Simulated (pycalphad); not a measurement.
All values are pycalphad results on the COST 507 light-alloy database (1999) (1 atm), not direct measurements. The data set is of 1999 and partly superseded. Phase fractions are per mole of atoms.

Problem. Give the equilibrium state of Mg-31.53Cu-0.7235Al (wt.%) at 302 °C.

Solution. hcp, fraction 0.565, with 0.01 Cu, 0.02 Al wt.%; CUMG2, fraction 0.396, with 56.7 Cu, no Al wt.%; LAVES_C15, fraction 0.039, with 68.3 Cu, 12.8 Al wt.%.

Database names, with the compositions (at.%) that they take in these runs: CUMG2: Mg 67 Cu 33; LAVES_C15: Cu 45-47 Mg 33 Al 19-22. An entry "none" or "no" means that the model of the phase leaves that element out.
